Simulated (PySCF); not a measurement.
Gas-phase reaction: 3 InH₂Cl + 3 Br₂ → 2 InBr₃ + InCl₃ + 3 H₂

Method: PySCF energies (xtb for GFN2) plus ideal-gas RRHO corrections (1 bar). † marks an energy on the PBE0/def2-TZVP geometry and frequencies; other levels use their own. CCSD(T) freezes the core. All species are closed-shell singlets. In: scalar-relativistic def2 core potential, no spin-orbit coupling. Br: all electrons, no relativistic terms. InH₂Cl: computed as isolated molecules; such fragments, hydroxides, amides, oligomers or adducts are transient or little studied in the gas. CCSD(T) isn't extrapolated to the basis-set limit.

```
level                ΔH°(298 K), kJ
-------------------  --------------
BLYP/def2-TZVP†                -875
CCSD(T)/def2-SVP†               [?]
CCSD(T)/def2-TZVPP†            -974
GFN2-xTB                       -782
HF/def2-TZVP†                   [?]
M06-2X/def2-TZVP†             -1034
PBE/def2-SVP                    [?]
PBE/def2-TZVP†                 -894
PBE0/def2-SVP†                 -933
r2SCAN/def2-TZVP†               [?]
ωB97X-V/def2-TZVP†             -949
```

Problem. Some entries are withheld; supply them.

Solution. 
- CCSD(T)/def2-SVP†, ΔH°(298 K), kJ: -1011
- HF/def2-TZVP†, ΔH°(298 K), kJ: -1012
- PBE/def2-SVP, ΔH°(298 K), kJ: -894
- r2SCAN/def2-TZVP†, ΔH°(298 K), kJ: -973
